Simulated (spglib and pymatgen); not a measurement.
LuH3 in P-3c1

Space group P-3c1 (No. 165); a = b = 6.095 Å, c = 6.378 Å, α = β = 90.00°, γ = 120.00°

| atom | site | symmetry | x | y | z |
|---|---|---|---|---|---|
| Lu | 6f | .2. | 0.3376 | 0.3376 | 0.2500 |
| H | 12g | 1 | 0.3536 | 0.0337 | 0.0895 |
| H | 2a | 32. | 0.0000 | 0.0000 | 0.2500 |
| H | 4d | 3.. | 0.3333 | 0.6667 | 0.1885 |

Expand the sites to the full conventional cell.

24 atoms, in fractional coordinates:

```csv
atom,x,y,z
Lu,0.0000,0.3376,0.7500
Lu,0.0000,0.6624,0.2500
Lu,0.3376,0.0000,0.7500
Lu,0.3376,0.3376,0.2500
Lu,0.6624,0.0000,0.2500
Lu,0.6624,0.6624,0.7500
H,0.0337,0.3536,0.4105
H,0.0337,0.6801,0.9105
H,0.3199,0.3536,0.9105
H,0.3199,0.9663,0.4105
H,0.3536,0.0337,0.0895
H,0.3536,0.3199,0.5895
H,0.6464,0.6801,0.4105
H,0.6464,0.9663,0.9105
H,0.6801,0.0337,0.5895
H,0.6801,0.6464,0.0895
H,0.9663,0.3199,0.0895
H,0.9663,0.6464,0.5895
H,0.0000,0.0000,0.2500
H,0.0000,0.0000,0.7500
H,0.3333,0.6667,0.1885
H,0.3333,0.6667,0.6885
H,0.6667,0.3333,0.3115
H,0.6667,0.3333,0.8115
```

The structure is the DFT-relaxed one (GGA, GGA+U or r2SCAN) of Materials Project entry mp-1191245. (spglib and pymatgen; tolerance 0.01 Å.)
